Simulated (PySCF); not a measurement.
Gas-phase reaction: 2 Si₂H₆ + 3 ethylsilane ⇌ 6 CH₃SiH₃ + Si

Method: PySCF energies plus ideal-gas RRHO corrections (1 bar). † marks an energy on the PBE0/def2-TZVP geometry and frequencies; other levels use their own. MP2 freezes the core. Open shells (unrestricted): Si (multiplicity 3, electronic degeneracy 9); the rest are closed-shell singlets. Spin-orbit splitting is ignored; it lowers the true energy and changes the entropy of Si. MP2 isn't extrapolated to the basis-set limit; its ΔH°(298 K) is 241.4 kJ in def2-SVP and 235.4 kJ in def2-TZVPP. The harmonic model lacks anharmonicity and excited electronic states, which grow with temperature; levels with a mode under 35 cm⁻¹ are left out. Internal rotation in Si₂H₆, ethylsilane, CH₃SiH₃ is treated as a harmonic vibration of one conformer, which makes the entropy rough.

ΔH° and ΔS° at 298 K: HF/def2-TZVP† 130 kJ, 259 J/K; MP2/def2-TZVPP† 235 kJ, 259 J/K; PBE/def2-SVP 290 kJ, 258 J/K; PBE/def2-TZVP† 264 kJ, 259 J/K.

Problem. With the heat capacities included, give log10 K (1 bar) at 500, 600, 1000, 1200, 1400 K from HF/def2-TZVP†, MP2/def2-TZVPP†, PBE/def2-SVP, PBE/def2-TZVP†.

Solution. 
| T (K) | HF/def2-TZVP† | MP2/def2-TZVPP† | PBE/def2-SVP | PBE/def2-TZVP† |
|---|---|---|---|---|
| 500 | -0.1 | -11.1 | -16.9 | -14.1 |
| 600 | 2.1 | -7.0 | -11.8 | -9.5 |
| 1000 | 6.5 | 1.0 | -1.9 | -0.5 |
| 1200 | 7.5 | 2.9 | 0.5 | 1.7 |
| 1400 | 8.2 | 4.3 | 2.2 | 3.2 |
